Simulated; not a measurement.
System: MoP2SeS (van der Waals superlattice) (P3m1).

The structure was built from a prototype and need not be the compound's stable phase.

```
Mo S Se P
1.0
     3.22457    0.00000    0.00000
    -1.61229    2.79256    0.00000
     0.00000    0.00000   11.12995
Mo S Se P
1 1 1 2
Direct
  0.33333 0.66667 0.31681
  0.66667 0.33333 0.45433
  0.66667 0.33333 0.16352
  0.66667 0.33333 0.82997
  0.33333 0.66667 0.71761
```

The structure was relaxed with PBE-D3(BJ). In the band run's own cell and settings the largest force is 0.05 eV/Å. The runs that relaxed it are not among those shown.

Gaps computed with an electronic-structure code without a self-energy: PBE 0.63 eV, PBE+SOC 0.62 eV and HSE06 1.26 eV.

**Question.** What gap should G0W0 on PBE give (9×9×2 mesh, 418 empty bands, screening to 150 eV, PAW set soft_1 files)?

About 0.98 eV: on its mesh the run moves the gap from 0.63 eV by +0.35 eV. Among the scalar-relativistic levels given, HSE06 is nearest (+0.28 eV). Bands and cutoff are finite, so the gap is not at the basis limit. The miss can reach some tenths of an eV and take either sign; the mesh is an error of its own. The 9×9×2 mesh is coarse for this cell (its supercell is 22 Å along the shortest edge). The RPA ε∞ on it, from the PBE start, is 6.18 and 13.84; such meshes misread the long-range screening, most where the gap is narrow. The many-body steps are scalar-relativistic: spin-orbit coupling is not in them.

Wall times in the study that this comes from, which may hold more runs than are used here (MoP2SeS, 5 atoms, cutoff 420 eV), all on 1 × NVIDIA H100 80GB HBM3 (shared by up to 6 runs) with 3 threads of AMD EPYC 7R13 (Zen 3), shared host:

| run | level | k-mesh | empty bands | screening cutoff | frequencies | wall time |
| --- | --- | --- | --- | --- | --- | --- |
| SCF and bands | PBE | 12×12×2 | – | – | – | 9.6 s |
| G0W0 | PBE | 9×9×2 | 418 | 150 eV | contour deformation | 1.7 min |
| SCF and bands | HSE06 | 6×6×2 | – | – | – | 28 s |
| SCF and bands | PBE, spin-orbit | 12×12×2 | – | – | – | 14 s |

[Paths, hosts, dates, memory and timing lines, banners, echoed tables and standing remarks are left out of the program output.]

[Logs are printed without paths, hosts, clocks, repeated set-up lines and the standing remarks that a program may print on its own settings, such as how far it seeks lower states.]

[Runs of the session that timed out or met a known fault of the program may be left out.]

[Cells called generated may have been cut or substituted from an entry of the Crystallography Open Database or the Materials Project.]

[Hosts, paths, dates, database ids (printed as entryN), source tags and the programs' standing remarks are cut or masked in the printed files.]
